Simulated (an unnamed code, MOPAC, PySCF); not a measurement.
Isomers of C3H6OSi: 1 is C1=CO[SiH2]C1, 2 is [SiH3]C1=COC1; one conformer of each (the lowest of an xTB search), B3LYP-D3(BJ)/def2-TZVP minima.
Isomer 1 (charge 0, multiplicity 1):
```xyz
11

C      1.0461    -0.6604    -0.0766
C      1.3132     0.6188    -0.3351
O      0.2886     1.5394    -0.3051
Si    -1.1518     0.7467     0.0810
C     -0.4031    -0.9834     0.2338
H      1.8185    -1.4165    -0.0887
H      2.2793     1.0401    -0.5757
H     -1.7143     1.3093     1.3282
H     -2.1296     0.9226    -1.0151
H     -0.5221    -1.4174     1.2299
H     -0.8248    -1.6992    -0.4765
```
Isomer 2 (charge 0, multiplicity 1):
```xyz
11

Si     1.7291     0.0830    -0.1706
C     -0.1036     0.0692    -0.0718
C     -1.1151     0.6857    -0.7067
O     -2.1916     0.1385    -0.0525
C     -1.1935    -0.6172     0.7362
H      2.1323     1.0310    -1.2352
H      2.3372     0.5062     1.1151
H      2.2638    -1.2640    -0.4889
H     -1.2571     1.4085    -1.4987
H     -1.2730    -0.3535     1.7902
H     -1.3285    -1.6872     0.5828
```

No zero-point or thermal terms.

Rows in STO-3G carry no dispersion term and start afresh at each structure. The state that PM6 reach isn't checked.

Run with the unnamed code (Gaussian orbitals); MOPAC for PM6 (differences of heats of formation); PySCF for STO-3G rows. Each number belongs to the level named beside it.

**Question.** One of these levels gives 254.1 kJ/mol for the electronic energy of isomer 2 less that of isomer 1. Which one is it?
A) HF/cc-pV(T+d)Z
B) PM6
C) HF/STO-3G

**Answer.** A, HF/cc-pV(T+d)Z. The others give 187.6 (PM6), 214.3 (HF/STO-3G)

The unnamed code is a first-principles code.
